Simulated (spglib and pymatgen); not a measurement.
Film: BaYCuTe3, Cmcm (No. 63), a = 4.4426 Å, b = 14.9895 Å, c = 11.4498 Å, α = β = γ = 90.00°.

Substrate: Al2O3, R-3c, hexagonal axes (No. 167), a = b = 4.8050 Å, c = 13.1162 Å, α = β = 90.00°, γ = 120.00°; face (110).

Q: Find a small coincidence cell for low-index faces of BaYCuTe3 on Al2O3 (110), and its misfit.

A: One answer among several that fit: lattice matching after Zur and McGill, cells up to 250 Å², about 3 % in length and 1 % in angle, strain as put on the film; geometry alone, chemistry at the interface ignored.

```json
[
 {"film face": "(100)", "film meshes": "none", "substrate meshes": "–", "area (Å²)": "–", "side 1 (Å)": "–", "side 2 (Å)": "–", "angle (°)": "–", "strain 1 (%)": "–", "strain 2 (%)": "–"},
 {"film face": "(010)", "film meshes": "3", "substrate meshes": "4", "area (Å²)": "145.5", "side 1 (Å)": "11.93", "side 2 (Å)": "13.12", "angle (°)": "68.5", "strain 1 (%)": "-2.9", "strain 2 (%)": "-1.6"},
 {"film face": "(001)", "film meshes": "none", "substrate meshes": "–", "area (Å²)": "–", "side 1 (Å)": "–", "side 2 (Å)": "–", "angle (°)": "–", "strain 1 (%)": "–", "strain 2 (%)": "–"},
 {"film face": "(110)", "film meshes": "none", "substrate meshes": "–", "area (Å²)": "–", "side 1 (Å)": "–", "side 2 (Å)": "–", "angle (°)": "–", "strain 1 (%)": "–", "strain 2 (%)": "–"}
]
```

Al2O3: Structure: Materials Project mp-1143, relaxed with DFT.

Coordinates from mp-10336 of the Materials Project (computed, not measured). (spglib and pymatgen; tolerance 0.01 Å.)
